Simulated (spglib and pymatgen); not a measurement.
# CrPd$_{3}$ in Pm-3m

Space group Pm-3m (No. 221); a = b = c = 3.891 Å, α = β = γ = 90.00°

```
atom  site  symmetry       x       y       z
----  ----  --------  ------  ------  ------
Cr      1a      m-3m  0.0000  0.0000  0.0000
Pd      3c    4/mm.m  0.0000  0.5000  0.5000
```

Task: Expand the sites to the full conventional cell.

Result: 4 atoms, in fractional coordinates:

```
atom       x       y       z
----  ------  ------  ------
Cr    0.0000  0.0000  0.0000
Pd    0.0000  0.5000  0.5000
Pd    0.5000  0.0000  0.5000
Pd    0.5000  0.5000  0.0000
```

Structure: Materials Project mp-865786, relaxed with DFT. Worked out with spglib and pymatgen to 0.01 Å.
